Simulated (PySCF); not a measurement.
PySCF input file for Si(F)2(Br)(Me) (CH₃BrF₂Si), SMILES C[Si](F)(F)Br, C-PCM-B3LYP/def2-SVP. Geometry: PBE0-D3(BJ)/def2-SVP.

```python
import numpy as np
from pyscf import gto, scf, dft
from pyscf.solvent import pcm

mol = gto.M(
    atom='''
    C    -1.58158580   -1.61144896   -0.00000000
    Si    0.06855376   -0.80247710    0.00000000
    F     0.92778911   -1.24671161    1.28719649
    F     0.92778910   -1.24671160   -1.28719650
    Br   -0.06855452    1.39097066    0.00000000
    H    -2.15253541   -1.31684526    0.89261763
    H    -2.15253542   -1.31684526   -0.89261763
    H    -1.46596293   -2.70610042   -0.00000000
    ''',
    basis='def2-SVP',
    charge=0,
    spin=0,
    max_memory=1600,
    verbose=3,
)
mf = dft.RKS(mol, xc='b3lyp').density_fit(auxbasis='def2-universal-jkfit')
mf.grids.level = 3
mf.conv_tol = 1e-9
mf.max_cycle = 100
mf.kernel()
res = {}
for name, eps in {'water': 78.355, 'dimethylsulfoxide': 46.826, 'benzene': 2.2706}.items():
    s = mf.PCM()
    s.with_solvent.method, s.with_solvent.eps, s.with_solvent.lebedev_order = 'C-PCM', eps, 29
    s.kernel(mf.make_rdm1())
    res[name] = (s.e_tot, eps, s.dip_moment(), s.mo_energy, s.converged)
    print(f'{name}: electrostatic solvation free energy {(s.e_tot - mf.e_tot) * 627.509474:.3f} kcal/mol')
```

Output:

```
converged SCF energy = -3102.88855051336

WARN: PCM is an experimental feature. It is still in testing.
Features and APIs may be changed in the future.

converged SCF energy = -3102.89350672712
Dipole moment(X, Y, Z, Debye): -2.68218, -0.93423,  0.00000
water: electrostatic solvation free energy -3.110 kcal/mol

WARN: PCM is an experimental feature. It is still in testing.
Features and APIs may be changed in the future.

converged SCF energy = -3102.89345872041
Dipole moment(X, Y, Z, Debye): -2.67736, -0.93191,  0.00000
dimethylsulfoxide: electrostatic solvation free energy -3.080 kcal/mol

WARN: PCM is an experimental feature. It is still in testing.
Features and APIs may be changed in the future.

converged SCF energy = -3102.89123100244
Dipole moment(X, Y, Z, Debye): -2.46207, -0.82929,  0.00000
benzene: electrostatic solvation free energy -1.682 kcal/mol
```

The calculation finished and met its thresholds.
